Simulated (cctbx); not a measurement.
# Accept or mend?

Cell a = 5.2630 Å, b = 5.2630 Å, c = 7.3060 Å, α = 90.00°, β = 90.00°, γ = 120.00°; space group P6/mmm (no. 191). The compound is GdYGa2Ni8.

The data are simulated with cctbx, not measured: Mo Kα, λ = 0.71073 Å, to d = 0.77 Å, 70 % of the full sphere, strongest reflection 20000 counts, noise from counting, a 1.5 % proportional error and a noise floor of 8 counts (s.d.); no absorption, and some extinction, which the refinements don't model.

An anisotropic refinement with weights 1/σ² prints:

```text
Rint 0.022, 113 unique reflections to 0.77 A
cycle     R1     wR2    GooF  max shift (A)
   1  0.0265  0.0580   4.340   0.00047
   2  0.0162  0.0364   2.724   0.00000
final R1 0.0162 wR2 0.0364 GooF 2.724  parameters 12  data/parameter 9.4
atom        x        y        z      Ueq    occ   su(xyz)  su(Uiso or U11)
Gd1    0.00000  0.00000  0.50000   0.0140  1.000  0.00000  0.0003
Y1     0.00000  0.00000  0.00000   0.0165  1.000  0.00000  0.0005
Ga1    0.66667  0.33333  0.50000   0.0181  1.000  0.00000  0.0005
Cu1    0.50000  0.50000  0.29024   0.0252  1.000  0.00014  0.0005
Ni1    0.66667  0.33333  0.00000   0.0229  1.000  0.00000  0.0006
difference map: max 1.20 min -0.74 rms 0.20
Q1    0.0000  0.0000  0.5000    1    1.22  0.00 A from Gd1
Q2    0.3333  0.6667  0.5000    2    0.64  0.00 A from Ga1
Q3    0.0000  0.0000  0.0475    2    0.62  0.35 A from Y1
Q4    0.3333  0.6667  0.0000    2    0.54  0.00 A from Ni1
Q5    0.0000  0.0000  0.1750    2    0.36  1.28 A from Y1
Q6    0.0000  0.3097  0.1888   12    0.36  1.25 A from Cu1
```

Q: Accept it or mend it, and why?

Mend it. The fault: wrong element: Cu1 is Ni. Against the right model at the same level, R1 goes from 0.0081 to 0.0162 and GooF from 1.17 to 2.72 and the top difference peak, 1.2 e/Å³, lies on Gd1. Cu1 has 1 electron too many and its U swells to shed them, as expected (near an absorption edge f′ can widen the mismatch well beyond the difference in Z).

The compound is GdYGa2Ni8. The right model at the same level gives:

```text
Rint 0.022, 113 unique reflections to 0.77 A
cycle     R1     wR2    GooF  max shift (A)
   1  0.0083  0.0163   1.223   0.00008
   2  0.0081  0.0156   1.170   0.00000
final R1 0.0081 wR2 0.0156 GooF 1.170  parameters 12  data/parameter 9.4
atom        x        y        z      Ueq    occ   su(xyz)  su(Uiso or U11)
Gd1    0.00000  0.00000  0.50000   0.0153  1.000  0.00000  0.0001
Y1     0.00000  0.00000  0.00000   0.0177  1.000  0.00000  0.0002
Ga1    0.66667  0.33333  0.50000   0.0192  1.000  0.00000  0.0002
Ni1    0.50000  0.50000  0.29029   0.0236  1.000  0.00006  0.0002
Ni2    0.66667  0.33333  0.00000   0.0241  1.000  0.00000  0.0003
difference map: max 0.36 min -0.34 rms 0.11
Q1    0.0000  0.0000  0.1840    2    0.38  1.34 A from Y1
Q2    0.0000  0.3091  0.1895   12    0.29  1.25 A from Ni1
Q3    0.0000  0.3048  0.3708   12    0.29  1.18 A from Ni1
Q4    0.0000  0.3043  0.0000    6    0.28  1.60 A from Y1
Q5    0.0000  0.0000  0.3990    2    0.26  0.74 A from Gd1
Q6    0.0000  0.2135  0.3007   12    0.25  1.51 A from Ni1
```

Isotropic U is held between 0.0001 and 1 Å² by the program, and listed peak heights are interpolated, so they can pass the grid's maximum.

This is a model crystal, built by substitution and not relaxed, with assumed displacement parameters.

What the underlying runs cost (cctbx, GdYGa2Ni8), all on 1 thread of Arm Neoverse N1, shared host:

| run | wall time |
| --- | --- |
| refinement | 0.69 s |
| refinement (altered settings) | 0.76 s |

[Middle refinement cycles are left out of these outputs.]

[Logs are printed without paths, hosts, clocks, repeated set-up lines and the standing remarks that a program may print on its own settings, such as how far it seeks lower states.]
